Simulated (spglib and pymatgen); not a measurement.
Space group Fm-3m (No. 225); a = 8.6794 Å, b = 8.6794 Å, c = 8.6794 Å, α = 90.00°, β = 90.00°, γ = 90.00°

| atom | site | symmetry | x | y | z |
|---|---|---|---|---|---|
| Ba | 8c | -43m | 0.2500 | 0.2500 | 0.2500 |
| Nd | 4b | m-3m | 0.5000 | 0.5000 | 0.5000 |
| Sb | 4a | m-3m | 0.0000 | 0.0000 | 0.0000 |
| O | 24e | 4m.m | 0.0000 | 0.0000 | 0.2324 |

**Question.** Do the factor-group analysis of the Γ-point phonons.

**Answer.** Point group m-3m, 10 atoms in the primitive cell, 30 modes. Γ = A1g + Eg + T1g + 2T2g + 5T1u + T2u. Acoustic: T1u. IR active: 4T1u. Raman active: A1g + Eg + 2T2g. Silent: T1g + T2u. (Labels as in phonopy's character tables, standard setting.)

Coordinates from mp-14292 of the Materials Project (computed, not measured). Worked out with spglib and pymatgen to 0.01 Å.
